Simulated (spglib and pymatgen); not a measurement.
**Dy₂MgPd₂ in P4/mbm**

Space group P4/mbm (No. 127); a = b = 7.7029 Å, c = 3.7176 Å, α = β = γ = 90.00°

| atom | site | symmetry | x | y | z |
|---|---|---|---|---|---|
| Dy | 4h | m.2m | 0.3322 | 0.1678 | 0.5000 |
| Mg | 2a | 4/m.. | 0.0000 | 0.0000 | 0.0000 |
| Pd | 4g | m.2m | 0.1322 | 0.3678 | 0.0000 |

Generate every atomic position in the conventional cell.

10 atoms, in fractional coordinates:

```csv
atom,x,y,z
Dy,0.1678,0.6678,0.5000
Dy,0.3322,0.1678,0.5000
Dy,0.6678,0.8322,0.5000
Dy,0.8322,0.3322,0.5000
Mg,0.0000,0.0000,0.0000
Mg,0.5000,0.5000,0.0000
Pd,0.1322,0.3678,0.0000
Pd,0.3678,0.8678,0.0000
Pd,0.6322,0.1322,0.0000
Pd,0.8678,0.6322,0.0000
```

Structure: Materials Project mp-1206818, relaxed with DFT. Analysis: spglib and pymatgen, 0.01 Å.
